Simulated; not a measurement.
We look at the formation energy of the neutral V_Cd in CdTe (zinc blende, F-43m). Reaction: Te (P3₁21) + 31 CdTe (zinc blende) → cell A.

Cell A: a supercell of 64 sites of CdTe (zinc blende, F-43m) with one empty Cd site amid 4 Te; partly filled levels (a metallic host or states in the gap) with PBE; spin state with PBE: run without spin, k-point mesh 2×2×2.
```
CELL_PARAMETERS angstrom
     13.03451     0.00000     0.00000
      0.00000    13.03451     0.00000
      0.00000     0.00000    13.03451
ATOMIC_POSITIONS crystal
  Cd 0.00000 0.00000 0.00000
  Cd 0.99977 0.25110 0.25110
  Cd 0.25110 0.99977 0.25110
  Cd 0.25110 0.25110 0.99977
  Te 0.12644 0.12644 0.37592
  Te 0.12644 0.37592 0.12644
  Te 0.37592 0.12644 0.12644
  Te 0.38957 0.38957 0.38957
  Cd 0.00000 0.00000 0.50000
  Cd 0.00023 0.25110 0.74890
  Cd 0.25110 0.00023 0.74890
  Cd 0.25698 0.25698 0.49368
  Te 0.12523 0.12523 0.87477
  Te 0.12702 0.37532 0.62468
  Te 0.37532 0.12702 0.62468
  Te 0.37532 0.37532 0.87298
  Cd 0.00000 0.50000 0.00000
  Cd 0.00023 0.74890 0.25110
  Cd 0.25698 0.49368 0.25698
  Cd 0.25110 0.74890 0.00023
  Te 0.12702 0.62468 0.37532
  Te 0.12523 0.87477 0.12523
  Te 0.37532 0.62468 0.12702
  Te 0.37532 0.87298 0.37532
  Cd 0.00000 0.50000 0.50000
  Cd 0.99977 0.74890 0.74890
  Cd 0.25698 0.50632 0.74302
  Cd 0.25698 0.74302 0.50632
  Te 0.12644 0.62408 0.87356
  Te 0.12644 0.87356 0.62408
  Te 0.38957 0.61043 0.61043
  Te 0.37592 0.87356 0.87356
  Cd 0.50000 0.00000 0.00000
  Cd 0.49368 0.25698 0.25698
  Cd 0.74890 0.00023 0.25110
  Cd 0.74890 0.25110 0.00023
  Te 0.62468 0.12702 0.37532
  Te 0.62468 0.37532 0.12702
  Te 0.87477 0.12523 0.12523
  Te 0.87298 0.37532 0.37532
  Cd 0.50000 0.00000 0.50000
  Cd 0.50632 0.25698 0.74302
  Cd 0.74890 0.99977 0.74890
  Cd 0.74302 0.25698 0.50632
  Te 0.62408 0.12644 0.87356
  Te 0.61043 0.38957 0.61043
  Te 0.87356 0.12644 0.62408
  Te 0.87356 0.37592 0.87356
  Cd 0.50000 0.50000 0.00000
  Cd 0.50632 0.74302 0.25698
  Cd 0.74302 0.50632 0.25698
  Cd 0.74890 0.74890 0.99977
  Te 0.61043 0.61043 0.38957
  Te 0.62408 0.87356 0.12644
  Te 0.87356 0.62408 0.12644
  Te 0.87356 0.87356 0.37592
  Cd 0.49368 0.74302 0.74302
  Cd 0.74302 0.49368 0.74302
  Cd 0.74302 0.74302 0.49368
  Te 0.62468 0.62468 0.87298
  Te 0.62468 0.87298 0.62468
  Te 0.87298 0.62468 0.62468
  Te 0.87477 0.87477 0.87477
```

Reference: Te (P3₁21), 3 atoms in the cell, k-point mesh 12×12×6 on the run's own vectors. Conventional cell: a = b = 4.316 Å, c = 5.967 Å, α = β = 90.00°, γ = 120.00°.

Reference: CdTe (zinc blende, F-43m), 64 atoms in the cell, the relaxed perfect crystal repeated, atoms not moved again, k-point mesh 2×2×2 on the run's own vectors.

All numbers come from an electronic-structure code, plane waves with PAW, the program's default PAW set, cutoff 420 eV, 500 eV for r2SCAN. The structures are at rest with PBE+D3(BJ), within the held lattices; other levels are single points on them. Neutral cells; Fermi-Dirac smearing of at most 0.05 eV in the solids, energies taken to zero width. The lattices are those relaxed with PBE+D3(BJ), so at other levels the solids can be strained, which adds to the spread. Larger cells are relaxed from a start prepared with the learned potential CHGNet, on a coarser mesh till forces fall under 0.03 eV/Å, which some starts already meet. A dispersion term (D3(BJ), or D4 for r2SCAN) was computed beside these levels and is taken off wherever the name lacks it. The PAW files were made for PBE and serve at the other functionals too. Space groups of crystals are read within 0.01 Å. Static lattices, no vibrational contributions. No structure search was made; lower ones may exist. The runs are scalar-relativistic, without spin-orbit coupling. No correction for cell size. Mesh and cell size may move defect energies by 0.1 eV or more. The value holds for the reservoirs listed; other chemical potentials shift it.

### Question
Give the value at the level PBE.

### Answer
1.26 eV, for Te (P3₁21) + 31 CdTe (zinc blende) → cell A.

### Question
How does the value move with the functional?

### Answer
```tsv
Functional	value (eV)	less PBE
PBE+D3(BJ)	1.66	0.40
r2SCAN	1.64	0.38
```

The levels shown span 0.40 eV, from PBE (1.26) to PBE+D3(BJ) (1.66).
